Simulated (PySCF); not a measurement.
Gas-phase reaction: SiN + 6 H + SiF3 ⇌ SiF3NH2 + SiH4

Computed with PySCF (xtb for GFN2) and rigid-rotor harmonic-oscillator thermochemistry at 1 bar. † marks an energy on the PBE0/def2-TZVP geometry and frequencies; other levels use their own. 6-31G* has spherical d functions here. Open shells (unrestricted): SiN (multiplicity 2), H (multiplicity 2), SiF3 (multiplicity 2); the rest are closed-shell singlets. GFN2 has no spin-polarisation term. B3LYP is the form with VWN-RPA correlation. SiF3NH2: computed as isolated molecules; such fragments, hydroxides, amides, oligomers or adducts are transient or little studied in the gas. The harmonic model lacks anharmonicity and excited electronic states, which grow with temperature; levels with a mode under 35 cm⁻¹ are left out. Internal rotation in SiF3NH2 is treated as a harmonic vibration of one conformer, which makes the entropy rough.

ΔH° and ΔS° at 298 K: B3LYP/6-31G* -2042 kJ, -657 J/K; GFN2-xTB -2276 kJ, -651 J/K; PBE0/def2-TZVP -2027 kJ, -656 J/K; r2SCAN/def2-TZVP† -2036 kJ, -656 J/K.

**Question.** With the heat capacities included, give log10 K (1 bar) at 500, 1000, 1200, 1400, 2500 K from B3LYP/6-31G*, GFN2-xTB, PBE0/def2-TZVP, r2SCAN/def2-TZVP†.

**Answer.** 
```
T (K)  B3LYP/6-31G*  GFN2-xTB  PBE0/def2-TZVP  r2SCAN/def2-TZVP†
-----  ------------  --------  --------------  -----------------
500           178.6     203.4           177.1              178.0
1000           70.8      83.4            70.1               70.5
1200           52.7      63.4            52.1               52.5
1400           39.8      49.0            39.3               39.6
2500            5.6      11.1             5.4                5.6
```
